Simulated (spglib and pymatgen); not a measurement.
Simulated powder pattern, Cu Kα1, λ = 1.54056 Å (kinematic, ideal powder, no thermal factors, no anomalous dispersion; the 14 strongest lines at most, above 1 %, up to 2θ = 90°):

```tsv
2θ (°)	I/Imax (%)
18.45	20
20.47	24
26.41	60
28.01	100
29.20	16
30.09	25
30.39	66
33.03	21
35.35	21
45.50	33
46.91	30
47.61	16
49.79	20
51.26	24
```

Q: To which candidate does the pattern belong?
(A) V2PbO6, C2/m (No. 12), a = 15.9123 Å, b = 3.6623 Å, c = 9.4587 Å, α = γ = 90.00°, β = 109.31°
(B) Pr2Se2O, P2₁/c (No. 14), a = 8.9198 Å, b = 7.3878 Å, c = 7.3959 Å, α = γ = 90.00°, β = 99.82°
(C) PrVO4, P2₁/c (No. 14), a = 6.6690 Å, b = 7.2205 Å, c = 8.2998 Å, α = γ = 90.00°, β = 125.65°
(D) V4Ag2O11, C2/m (No. 12), a = 15.2260 Å, b = 3.5581 Å, c = 9.4077 Å, α = γ = 90.00°, β = 127.10°

A: C, PrVO4, P2₁/c (No. 14), a = 6.6690 Å, b = 7.2205 Å, c = 8.2998 Å, α = γ = 90.00°, β = 125.65°

Other candidates: V2PbO6, DFT-relaxed, Materials Project mp-21126; V4Ag2O11, DFT-relaxed, Materials Project mp-19402; Pr2Se2O, DFT-relaxed, Materials Project mp-10925.

Coordinates from mp-1191389 of the Materials Project (computed, not measured). Analysis: spglib and pymatgen, 0.01 Å.
